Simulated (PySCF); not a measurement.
C4H8Si, SMILES C=C[SiH2]C=C. Atoms are numbered in the order given.

```xyz
13

Si     0.0000     0.0000     0.6639
C     -1.4740     0.4662    -0.3945
C     -2.6437    -0.1825    -0.3446
C      1.4740    -0.4662    -0.3945
C      2.6437     0.1825    -0.3446
H     -0.4190    -1.1453     1.5284
H      0.4190     1.1453     1.5284
H     -1.3775     1.3037    -1.0996
H     -3.4953     0.0972    -0.9771
H     -2.8046    -1.0280     0.3360
H      1.3775    -1.3037    -1.0996
H      3.4953    -0.0972    -0.9771
H      2.8046     1.0280     0.3360
```
Charge 0, spin multiplicity 1.

Geometry: ωB97X-D3(BJ)/def2-SVP. One conformer was computed; it need not be the lowest.

Calculation: PBE/def2-TZVP (PySCF).

Symmetry labels are those of the subgroup C2 that the program uses (full group C2).

Computed valence orbital energies around the gap with their symmetry:
| orbital | symmetry | energy (eV) |
|---|---|---|
| HOMO−7 | A | -10.73 |
| HOMO−6 | B | -9.84 |
| HOMO−5 | A | -9.64 |
| HOMO−4 | B | -8.14 |
| HOMO−3 | A | -7.89 |
| HOMO−2 | B | -7.47 |
| HOMO−1 | A | -6.85 |
| HOMO | B | -6.69 |
| LUMO | A | -1.69 |
| LUMO+1 | B | -1.20 |
| LUMO+2 | B | 0.47 |
| LUMO+3 | A | 0.66 |
